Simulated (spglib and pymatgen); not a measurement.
**CeIn7Pt2: a form to analyse**

Data:

```
CeIn7Pt2
1.0
   -2.33690     2.33690    10.83089
    2.33690    -2.33690    10.83089
    2.33690     2.33690   -10.83089
Ce In Pt
1 7 2
Direct
  0.50000   0.50000   0.00000
  0.00000   0.00000   0.00000
  0.75000   0.25000   0.50000
  0.25000   0.75000   0.50000
  0.89423   0.39423   0.50000
  0.10577   0.60577   0.50000
  0.39423   0.89423   0.50000
  0.60577   0.10577   0.50000
  0.67458   0.67458   0.00000
  0.32542   0.32542   0.00000
```

Q: Find the space group, the conventional cell and the occupied Wyckoff positions.

A: Tetragonal, point group 4/mmm, Pearson symbol tI20; the primitive cell holds 10 atoms. Sites, in one of the equivalent choices of origin:

Space group I4/mmm (No. 139); a = b = 4.674 Å, c = 21.662 Å, α = β = γ = 90.00°

```json
[
 {"atom": "Ce", "site": "2b", "symmetry": "4/mmm", "x": "0.0000", "y": "0.0000", "z": "0.5000"},
 {"atom": "In", "site": "2a", "symmetry": "4/mmm", "x": "0.0000", "y": "0.0000", "z": "0.0000"},
 {"atom": "In", "site": "4d", "symmetry": "-4m2", "x": "0.0000", "y": "0.5000", "z": "0.2500"},
 {"atom": "In", "site": "8g", "symmetry": "2mm.", "x": "0.0000", "y": "0.5000", "z": "0.1058"},
 {"atom": "Pt", "site": "4e", "symmetry": "4mm", "x": "0.0000", "y": "0.0000", "z": "0.3254"}
]
```

The structure is the DFT-relaxed one (GGA, GGA+U or r2SCAN) of Materials Project entry mp-1078439. (spglib and pymatgen; tolerance 0.01 Å.)
